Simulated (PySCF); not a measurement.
C2H6Si2, SMILES [SiH2]([SiH3])C#C (B3LYP/def2-SVP optimised geometry):

```
10

C      2.132    -1.068    -0.001
C      0.915    -1.109     0.000
Si    -0.925    -1.109     0.000
Si    -1.713     1.115     0.000
H      3.207    -1.039    -0.002
H     -1.414    -1.831     1.211
H     -1.414    -1.831    -1.211
H     -3.207     1.123    -0.001
H     -1.226     1.831    -1.215
H     -1.227     1.831     1.216
```

Method: B3LYP/def2-TZVP (PySCF).

Problem. What are the frontier orbital energies and the dipole moment?

Solution. HOMO-2 -8.86 eV, HOMO-1 -8.02 eV, HOMO -7.64 eV, LUMO -0.54 eV, LUMO+1 -0.47 eV; dipole moment 0.36 D.

Meta-Löwdin charges at B3LYP/def2-TZVP: C1 -0.16, C2 -0.28, Si3 0.42, Si4 0.25, H5 0.17, H6 -0.08, H7 -0.08, H8 -0.08, H9 -0.08, H10 -0.08.
